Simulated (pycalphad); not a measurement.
Computed with pycalphad from the COST 507 light-alloy database (1999), at 1 atm. These are 1990s assessments: newer ones move some temperatures and phases. Diffusion is slow at the low end, where real alloys seldom reach equilibrium.

Molar enthalpy of Al-3.783Mn-0.5667Fe (wt.%) in equilibrium (SER reference):

```tsv
T (°C)	H (kJ/mol)	phases
1577	56.70	liquid
1477	53.49	liquid
1377	50.29	liquid
1277	47.08	liquid
1177	43.87	liquid
1077	40.67	liquid
977	37.47	liquid
877	34.28	liquid
777	31.09	liquid
727	29.49	liquid
677	26.55	liquid + AL6MN
627	14.52	fcc + AL6MN
577	12.79	fcc + AL6MN
477	9.58	fcc + AL6MN
377	6.61	fcc + AL6MN
277	3.78	fcc + AL6MN
```

Cooling from 727 °C to 627 °C, across the freezing range, releases 15.0 kJ/mol, or 542 J/g. The slope is 32 J/(mol K) in the liquid and 35 J/(mol K) just below the solidus, where it includes any heat of precipitation. Liquidus 713 °C, solidus 658 °C. Changes were sought between steps of 50 K, so a narrower field can be missed.

Database names, with the compositions (at.%) that they take in these runs: AL6MN: Al 86 Mn 12 Fe 2.
